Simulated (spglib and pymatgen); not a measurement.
LaInRh: one structure

A powder of LaInRh is hexagonal.

Simulated powder pattern, Cu Kα1, λ = 1.54056 Å (kinematic, ideal powder, no thermal factors, no anomalous dispersion; the 18 strongest lines at most, above 1 %, up to 2θ = 90°):

```csv
2θ (°),I/Imax (%)
31.86,94
34.68,100
35.81,55
40.81,29
42.16,30
43.82,28
49.54,9.7
54.60,18
57.83,27
61.42,17
64.35,7.1
65.34,29
68.26,7.4
68.70,8.3
73.00,8.3
74.62,10
81.12,7.3
87.35,6.0
```

Assign Miller indices and find the cell.

Centring P, a = b = 7.6539 Å, c = 4.1282 Å, α = β = 90.00°, γ = 120.00°. Lines: 31.86° (1 1 -2 1), 34.68° (2 0 -2 1), 35.81° (2 1 -3 0), 40.81° (3 0 -3 0), 42.16° (2 1 -3 1), 43.82° (0002), 49.54° (3 1 -4 0), 54.60° (3 1 -4 1), 57.83° (2 1 -3 2), 61.42° (3 0 -3 2), 64.35° (4 1 -5 0), 65.34° (3 2 -5 1), 68.26° (3 1 -4 2), 68.70° (4 1 -5 1), 73.00° (1 1 -2 3), 74.62° (2 0 -2 3), 81.12° (4 1 -5 2), 87.35° (5 0 -5 2). The structure behind the pattern has space group P-62m (No. 189); the lines alone need not fix it.

Coordinates from mp-568539 of the Materials Project (computed, not measured). Analysis: spglib and pymatgen, 0.01 Å.
